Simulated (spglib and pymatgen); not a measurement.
## TiPd$_{2}$ structure problem

```
CELL_PARAMETERS angstrom
     -1.54623     1.70745     4.32556
      1.54623    -1.70745     4.32556
      1.54623     1.70745    -4.32556
ATOMIC_POSITIONS crystal
  Ti 0.00000 0.00000 0.00000
  Pd 0.65766 0.65766 0.00000
  Pd 0.34234 0.34234 0.00000
```

Give the reciprocal lattice vectors (with 2π) and the volume of the Brillouin zone.

rows in 1/Å:
```
0.0000  1.8399  0.7263
2.0318  0.0000  0.7263
2.0318  1.8399  0.0000
```

Zone volume 5.430 Å⁻³.

How many irreducible k-points remain of a Γ-centred 19×19×19 mesh, with time reversal?

1000 of 6859.

Give a standard band path and its points in this reciprocal basis.

One answer among several that fit: the path of Hinuma et al. (seekpath, lattice type oI1): Γ–X, X–F_2, Σ_0–Γ, Γ–Y_0, U_0–X, Γ–R, R–W, W–S, S–Γ, Γ–T, T–W.

| point | k1 | k2 | k3 |
|---|---|---|---|
| Γ | 0.0000 | 0.0000 | 0.0000 |
| X | 0.5000 | 0.5000 | -0.5000 |
| F_2 | 0.2819 | 0.7181 | -0.2819 |
| Σ_0 | -0.2819 | 0.2819 | 0.2819 |
| Y_0 | 0.2890 | -0.2890 | 0.2890 |
| U_0 | 0.7110 | 0.2890 | -0.2890 |
| R | 0.0000 | 0.5000 | 0.0000 |
| W | 0.2500 | 0.2500 | 0.2500 |
| S | 0.5000 | 0.0000 | 0.0000 |
| T | 0.0000 | 0.0000 | 0.5000 |

Coordinates from mp-1061861 of the Materials Project (computed, not measured). (spglib and pymatgen; tolerance 0.01 Å.)
